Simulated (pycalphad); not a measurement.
All values are pycalphad results on the COST 507 light-alloy database (1999) (1 atm), not direct measurements. The database dates from 1999; later assessments differ in places, in temperatures and in the compounds included. Kinetics are ignored, which matters at the lower temperatures.

## Mg-3.48Cu-4.16Zn (at.%): equilibrium cooling sequence

```
T (°C)                 phases above                 phases below
------  ---------------------------  ---------------------------
586.9                        LIQUID              HCP_A3 + LIQUID
447.7               HCP_A3 + LIQUID  HCP_A3 + LAVES_C15 + LIQUID
445.6   HCP_A3 + LAVES_C15 + LIQUID           HCP_A3 + LAVES_C15
96.0             HCP_A3 + LAVES_C15   CUMG2 + HCP_A3 + LAVES_C15
```

Changes were sought between steps of 20 K, so a narrower field can be missed.

Database names, with the compositions (at.%) that they take in these runs: LAVES_C15: Zn 34-36 Mg 33 Cu 30-33; CUMG2: Mg 67 Cu 33. HCP_A3 is hcp.
